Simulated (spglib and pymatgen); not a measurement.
Here is the system:

```
K4BeP2
1.0
    2.78779     1.60953     8.38472
   -2.78779     1.60953     8.38472
    0.00000    -3.21906     8.38472
K Be P
4 1 2
Cartesian
  0.00000   0.00000  15.67364
  0.00000   0.00000   9.48053
  0.00000   0.00000  19.90618
  0.00000   0.00000   5.24799
  2.78779   1.60953   8.38472
  0.00000   0.00000  23.16792
  0.00000   0.00000   1.98625
```

**Question.** What is the symmetry of this crystal? Give space group, standard cell and sites.

**Answer.** Trigonal, point group -3m, Pearson symbol hR7; the primitive cell holds 7 atoms. Sites, in one of the equivalent choices of origin:

Space group R-3m, hexagonal axes (No. 166); a = b = 5.5756 Å, c = 25.1542 Å, α = β = 90.00°, γ = 120.00°

| atom | site | symmetry | x | y | z |
|---|---|---|---|---|---|
| K | 6c | 3m | 0.0000 | 0.0000 | 0.3769 |
| K | 6c | 3m | 0.0000 | 0.0000 | 0.2086 |
| Be | 3a | -3m | 0.0000 | 0.0000 | 0.0000 |
| P | 6c | 3m | 0.0000 | 0.0000 | 0.0790 |

Coordinates from mp-9872 of the Materials Project (computed, not measured). By spglib and pymatgen, symprec 0.01 Å.
